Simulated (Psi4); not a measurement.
H₄Si₂, triplet, at a GFN2-xTB geometry (a higher spin typed on purpose: for a closed-shell molecule this is an excited state); SVWN/6-311++G** run with Psi4 1.11.

Input for Psi4:
```
memory 2 GB

molecule mol {
0 3
  Si   -1.098179   -0.021639   -0.298193
  Si    1.097829    0.026866    0.299055
  H    -1.946044    1.007268    0.307748
  H    -1.781573   -1.311879   -0.202192
  H     1.940630   -1.064854   -0.189617
  H     1.791886    1.296283    0.071996
}

set basis 6-311++g**
set reference uks
set s_tolerance 1e-4
set s_orthogonalization canonical

energy('svwn')
print_variables()
```

What the program printed (banner, timings and long lists left out):

```
   => Loading Basis Set <=

    Name: 6-311++G**
    Role: ORBITAL
    Keyword: BASIS

         ---------------------------------------------------------
                                   SCF
               by Justin Turney, Rob Parrish, Andy Simmonett
                          and Daniel G. A. Smith
                              UKS Reference
         ---------------------------------------------------------

  ==> Geometry <==

    Molecular point group: c1
    Full point group: C1

    Geometry (in Angstrom), charge = 0, multiplicity = 3:

       Center              X                  Y                   Z               Mass
    ------------   -----------------  -----------------  -----------------  -----------------
         SI          -1.098098070150    -0.022847311384    -0.298392327684    27.976926534650
         SI           1.097909929850     0.025657688616     0.298855672316    27.976926534650
         H           -1.945963070150     1.006059688616     0.307548672316     1.007825032230
         H           -1.781492070150    -1.313087311384    -0.202391327684     1.007825032230
         H            1.940710929850    -1.066062311384    -0.189816327684     1.007825032230
         H            1.791966929850     1.295074688616     0.071796672316     1.007825032230

  Running in c1 symmetry.

  Rotational constants: A =      2.49713  B =      0.19465  C =      0.18475 [cm^-1]
  Rotational constants: A =  74862.11966  B =   5835.47483  C =   5538.71286 [MHz]
  Nuclear repulsion =   76.017332771294178

  Charge       = 0
  Multiplicity = 3
  Electrons    = 32
  Nalpha       = 17
  Nbeta        = 15

  ==> Algorithm <==

  SCF Algorithm Type is DF.
  DIIS enabled.
  MOM disabled.
  Fractional occupation disabled.
  Guess Type is SAD.
  Energy threshold   = 1.00e-06
  Density threshold  = 1.00e-06
  Integral threshold = 1.00e-12

  ==> Primary Basis <==

  Basis Set: 6-311++G**
    Blend: 6-311++G**
    Number of shells: 48
    Number of basis functions: 88
    Number of Cartesian functions: 90
    Spherical Harmonics?: true
    Max angular momentum: 2

  ==> DFT Potential <==

   => LibXC <=

    Version 7.1.2
    S. Lehtola, C. Steigemann, M. J. T. Oliveira, and M. A. L. Marques,  SoftwareX 7, 1–5 (2018) (10.1016/j.softx.2017.11.002)

   => Composite Functional: SVWN <=

    Slater exchange
    Vosko, Wilk & Nusair (VWN5_RPA)
    P. A. M. Dirac,  Math. Proc. Cambridge Philos. Soc. 26, 376 (1930) (10.1017/S0305004100016108)
    F. Bloch,  Z. Phys. 57, 545 (1929) (10.1007/BF01340281)
    S. H. Vosko, L. Wilk, and M. Nusair,  Can. J. Phys. 58, 1200 (1980) (10.1139/p80-159)

    Deriv               =              1
    GGA                 =          FALSE
    Meta                =          FALSE

    Exchange Hybrid     =          FALSE
    MP2 Hybrid          =          FALSE

   => Exchange Functionals <=

    1.0000         XC_LDA_X

   => Correlation Functionals <=

    1.0000   XC_LDA_C_VWN_RPA

   => LibXC Density Thresholds  <==

    XC_LDA_C_VWN_RPA:  1.00E-15
    XC_LDA_X:  1.00E-15

   => Molecular Quadrature <=

    Radial Scheme          =       TREUTLER
    Pruning Scheme         =           NONE
    Nuclear Scheme         =       TREUTLER

    Blocking Scheme        =         OCTREE
    BS radius alpha        =              1
    Pruning alpha          =              1
    Radial Points          =             75
    Spherical Points       =            302
    Total Points           =         131852
    Total Blocks           =           1023
    Max Points             =            256
    Max Functions          =             83
    Weights Tolerance      =       1.00E-15

   => Loading Basis Set <=

    Name: (6-311++G** AUX)
    Role: JKFIT
    Keyword: DF_BASIS_SCF

  ==> Integral Setup <==

  SCF_SUBTYPE=INCORE selected. In-core MEM_DF algorithm will be used.
  Using in-core AOs.

  ==> MemDFJK: Density-Fitted J/K Matrices <==

    J tasked:                   Yes
    K tasked:                    No
    wK tasked:                   No
    Algorithm:                 Core
    Schwarz Cutoff:           1E-12
    Mask sparsity (%):       2.0919
    Fitting Condition:        1E-10

   => Auxiliary Basis Set <=

  Basis Set: (6-311++G** AUX)
    Blend: AUG-CC-PVTZ-JKFIT
    Number of shells: 140
    Number of basis functions: 476
    Number of Cartesian functions: 580
    Spherical Harmonics?: true
    Max angular momentum: 4

    Using canonical orthogonalization.
  Minimum eigenvalue in the overlap matrix is 8.5484835475E-04.
  Reciprocal condition number of the overlap matrix is 1.0798468260E-04.

  ==> Pre-Iterations <==

  SCF Guess: Superposition of Atomic Densities via on-the-fly atomic UHF (no occupation information).

   -------------------------
    Irrep   Nso     Nmo
   -------------------------
     A         88      88
   -------------------------
    Total      88      88
   -------------------------

  ==> Iterations <==

                           Total Energy        Delta E     RMS |[F,P]|

   @DF-UKS iter SAD:  -579.19859510512197   -5.79199e+02   0.00000e+00
   @DF-UKS iter   1:  -579.42915561008624   -2.30561e-01   6.33069e-03 ADIIS/DIIS
   @DF-UKS iter   2:  -579.46330769141343   -3.41521e-02   5.54402e-03 ADIIS/DIIS
   @DF-UKS iter   3:  -579.55950175945190   -9.61941e-02   6.88939e-04 ADIIS/DIIS
   @DF-UKS iter   4:  -579.56252584870902   -3.02409e-03   1.37404e-04 ADIIS/DIIS
   @DF-UKS iter   5:  -579.56264817966223   -1.22331e-04   1.10665e-05 DIIS
   @DF-UKS iter   6:  -579.56264895899369   -7.79331e-07   3.13420e-06 DIIS
   @DF-UKS iter   7:  -579.56264901588509   -5.68914e-08   1.57220e-06 DIIS
   @DF-UKS iter   8:  -579.56264903485737   -1.89723e-08   2.85556e-07 DIIS
  Energy and wave function converged.

  ==> Post-Iterations <==

   Electrons on quadrature grid:
      Nalpha   =   17.0000003396 ; deviation = 3.396e-07
      Nbeta    =   14.9999987485 ; deviation = -1.252e-06
      Ntotal   =   31.9999990881 ; deviation = -9.119e-07

   @Spin Contamination Metric:   2.756050790E-03
   @S^2 Expected:                2.000000000E+00
   @S^2 Observed:                2.002756051E+00
   @S   Expected:                1.000000000E+00
   @S   Observed:                1.000000000E+00

    Orbital Energies [Eh]
    ---------------------

    Alpha Occupied:

[...]
    Alpha Virtual:

[...]
    Beta Occupied:

[...]
    Beta Virtual:

[...]
      88A    140.763889

    Final Occupation by Irrep:
              A
    DOCC [    15 ]
    SOCC [     2 ]
    NA   [    17 ]
    NB   [    15 ]

  @DF-UKS Final Energy:  -579.56264903485737

   => Energetics <=

    Nuclear Repulsion Energy =             76.0173327712941784
    One-Electron Energy =                -955.7782222603170794
    Two-Electron Energy =                 341.6667165787178533
    DFT Exchange-Correlation Energy =     -41.4684761245522395
    Empirical Dispersion Energy =           0.0000000000000000
    VV10 Nonlocal Energy =                  0.0000000000000000
    Total Energy =                       -579.5626490348573725

  UHF NO Occupations:
  HONO-2 :   15  A 1.9994970
  HONO-1 :   16  A 1.0000000
  HONO-0 :   17  A 1.0000000
  LUNO+0 :   18  A 0.0005030
  LUNO+1 :   19  A 0.0002662
  LUNO+2 :   20  A 0.0002416
  LUNO+3 :   21  A 0.0001874

Computation Completed

Properties will be evaluated at   0.000000,   0.000000,   0.000000 [a0]

Properties computed using the SCF density matrix

 Multipole Moments:

 ------------------------------------------------------------------------------------
     Multipole            Electronic (a.u.)      Nuclear  (a.u.)        Total (a.u.)
 ------------------------------------------------------------------------------------

 L = 1.  Multiply by 2.5417464519 to convert [e a0] to [Debye]
 Dipole X            :         -0.0033894            0.0048920            0.0015027
 Dipole Y            :          0.0506071           -0.0730756           -0.0224686
 Dipole Z            :          0.0083441           -0.0120479           -0.0037039
 Magnitude           :                                                    0.0228213

 ------------------------------------------------------------------------------------

  Variable Map:
  ----------------------------------------------------------------------------
[...]
  Array Variable Map:
  ----------------------------------------------------------------------------
[...]
[...]
```
